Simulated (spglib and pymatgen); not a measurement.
## AlGa(CuSe2)2 in I-4

Space group I-4 (No. 82); a = b = 5.654 Å, c = 11.169 Å, α = β = γ = 90.00°

```json
[
 {"atom": "Al", "site": "2b", "symmetry": "-4..", "x": "0.0000", "y": "0.0000", "z": "0.5000"},
 {"atom": "Ga", "site": "2c", "symmetry": "-4..", "x": "0.0000", "y": "0.5000", "z": "0.2500"},
 {"atom": "Cu", "site": "2d", "symmetry": "-4..", "x": "0.5000", "y": "0.0000", "z": "0.2500"},
 {"atom": "Cu", "site": "2a", "symmetry": "-4..", "x": "0.0000", "y": "0.0000", "z": "0.0000"},
 {"atom": "Se", "site": "8g", "symmetry": "1", "x": "0.2524", "y": "0.2473", "z": "0.3763"}
]
```

Task: Can this crystal be polar, piezoelectric or chiral, and how many independent tensor components has it?

Result: 
| Property | Value |
|---|---|
| Point group | -4 |
| Centre of inversion | no |
| Chiral (Sohncke) group | no |
| Spontaneous polarisation | forbidden |
| Dielectric tensor | 2 independent; non-zero ε11, ε22, ε33 |
| Piezoelectric tensor | 4 independent; non-zero d14, d15, d24, d25, d31, d32, d36 |
| Elastic tensor | 7 independent; non-zero C11, C12, C13, C16, C22, C23, C26, C33, C44, C55, C66 |

(Cartesian frame: a along x, b in the xy plane; Voigt indices.)

Coordinates from mp-1228950 of the Materials Project (computed, not measured). Worked out with spglib and pymatgen to 0.01 Å.
